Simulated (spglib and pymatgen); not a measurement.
**Er2MnC4 in Ibam**

Space group Ibam (No. 72); a = 7.547 Å, b = 9.447 Å, c = 5.009 Å, α = β = γ = 90.00°

| atom | site | symmetry | x | y | z |
|---|---|---|---|---|---|
| Er | 8j | ..m | 0.3453 | 0.1452 | 0.0000 |
| Mn | 4a | 222 | 0.0000 | 0.0000 | 0.2500 |
| C | 8j | ..m | 0.3282 | 0.4207 | 0.0000 |
| C | 8j | ..m | 0.1569 | 0.3708 | 0.0000 |

Q: Decompose the zone-centre vibrations into irreducible representations and say which are IR or Raman active.

A: Point group mmm, 14 atoms in the primitive cell, 42 modes. Γ = 6Ag + 7B1g + 4B2g + 4B3g + 3Au + 4B1u + 7B2u + 7B3u. Acoustic: B1u + B2u + B3u. IR active: 3B1u + 6B2u + 6B3u. Raman active: 6Ag + 7B1g + 4B2g + 4B3g. Silent: 3Au. (Labels as in phonopy's character tables, standard setting.)

Coordinates from mp-9267 of the Materials Project (computed, not measured). (spglib and pymatgen; tolerance 0.01 Å.)
